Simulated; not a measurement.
A self-consistent single point of BaCdAsF (P4/nmm, 8 atoms in the cell) with the unnamed code.

Method of the run: LDA (PW92), harder PAW files (source: dft) made with PBE (plane waves; the unnamed code).

```yaml
crystal:
  lattice:
    - [4.39798, 0.00000, 0.00000]
    - [0.00000, 4.39798, 0.00000]
    - [0.00000, 0.00000, 9.46994]
  atoms:
    - { symbol: Ba, position: [0.00000, 0.50000, 0.84508] }
    - { symbol: Ba, position: [0.50000, 0.00000, 0.15492] }
    - { symbol: Cd, position: [0.50000, 0.50000, 0.50000] }
    - { symbol: Cd, position: [0.00000, 0.00000, 0.50000] }
    - { symbol: As, position: [0.00000, 0.50000, 0.32194] }
    - { symbol: As, position: [0.50000, 0.00000, 0.67806] }
    - { symbol: F, position: [0.50000, 0.50000, 0.00000] }
    - { symbol: F, position: [0.00000, 0.00000, 0.00000] }
```

Reference input (self-consistent single point, DFT, LDA (PW92), plane waves, default PAW files made with PBE): basis.ecutwfc = 420 eV; kpoints.mp_grid.grid = 4 4 2; hamiltonian.xc = lda; hamiltonian.pseudopotentials = {kind: paw} (the program's default PAW files); scf.occupations.method = fixed. This run's input differs from it in these lines:

Input for the unnamed code:
```diff
@@ -15,4 +15,2 @@
     - { symbol: F, position: [0.000000, 0.000000, 0.000000] }
-basis:
-  ecutwfc: 420.0
 kpoints:
@@ -21,3 +19,3 @@
   xc: lda
-  pseudopotentials: { kind: paw }
+  pseudopotentials: { kind: paw, source: dft }
 scf:
```

Output, abridged:

```
SCF iter   1: F=—  HF=-38947.826805 eV  |F-HF|=—  |Δ(HF+E_count)|=         —  Δρ=4.12e-1  dr2=6.21e2  ethr=3.10e-3  ⟨swp⟩=4.8  Hψ=2413  notcnv=0  defer=103
all-band conjugate gradients solve this SCF's bands
   [... lines left out ...]
SCF iter  10: F=—  HF=-38913.774371 eV  |F-HF|=—  |Δ(HF+E_count)|=   1.83e-3  Δρ=1.48e-4  dr2=8.82e-5  ethr=6.14e-6  ⟨swp⟩=2.4  Hψ=1050  notcnv=0  defer=108
SCF iter  11: F=—  HF=-38913.774861 eV  |F-HF|=—  |Δ(HF+E_count)|=   4.90e-4  Δρ=5.83e-5  dr2=7.89e-6  ethr=8.48e-8  ⟨swp⟩=2.0  Hψ=1074  notcnv=0  defer=107
SCF iter  12: F=—  HF=-38913.774860 eV  |F-HF|=—  |Δ(HF+E_count)|=   1.35e-6  Δρ=1.91e-5  dr2=5.22e-7  ethr=7.59e-9  ⟨swp⟩=2.0  Hψ=1098  notcnv=0  defer=107
SCF iter  13: F=-38913.774860 eV  HF=-38913.774860 eV  |F-HF|=3.43e-9  |Δ(HF+E_count)|=   8.19e-8  Δρ=2.95e-6  dr2=2.01e-8  ethr=9.62e-11  ⟨swp⟩=15.5  Hψ=4867  notcnv=0
SCF 1 converged in 13 iterations: F = -38913.774860 eV  dr2 = 2.01e-8
Free energy (F): -38913.774860 eV
Internal energy: -38913.774860 eV  (E = F + TS)
E sigma→0 (E₀):  -38913.774860 eV
Fermi energy:    9.902160 eV
--- Forces (eV/Å), atoms counted from 1 ---
  atom   1  Ba     0.00000000     0.00000000     0.19472490
  atom   2  Ba     0.00000000     0.00000000    -0.19472490
  atom   3  Cd     0.00000000     0.00000000    -0.00000000
  atom   4  Cd     0.00000000     0.00000000     0.00000000
  atom   5  As     0.00000000     0.00000000     0.09034079
  atom   6  As     0.00000000     0.00000000    -0.09034079
  atom   7  F      0.00000000     0.00000000     0.00000000
  atom   8  F      0.00000000     0.00000000     0.00000000
--- Stress (GPa, compression-positive) ---
       -3.345778       0.000000       0.000000
        0.000000      -3.345778       0.000000
        0.000000       0.000000      -3.034216
  P = ⅓ Tr σ = -3.2419 GPa (-32.419 kbar)
  The stress holds the Pulay correction. Without it, at fixed plane waves, as pw.x and ABINIT print it: P = -3.2496 GPa
```

The run converged in 13 iterations. Against the reference run the pressure stays at -3.24 GPa, the largest force moves little (0.194 to 0.195 eV/Å) and the gap on the mesh stays at 0.801 eV. The full log also holds: “WARN basis.ecutwfc = 1050 eV, the default”. The full log also holds: “WARN: iter 1: σ=0 fill of 52 bands saw a band overlap (occupied 12.3565 eV > unoccupied 11.2123 eV) — on an unconverged iterate often a transient of an (band_overlap_at_count)”.

The starting cell comes from a database of computed structures (which also holds hypothetical and non-ambient phases and stackings), without a prior relaxation at this level. Its lattice was rescaled by a random factor within 2.5 % of one. With a pressure of about -3 GPa the cell is away from its equilibrium volume at this level. The unnamed code's pressure includes its estimate of the finite-basis (Pulay) stress.

Cost on one core of a shared machine: roughly 90 s.
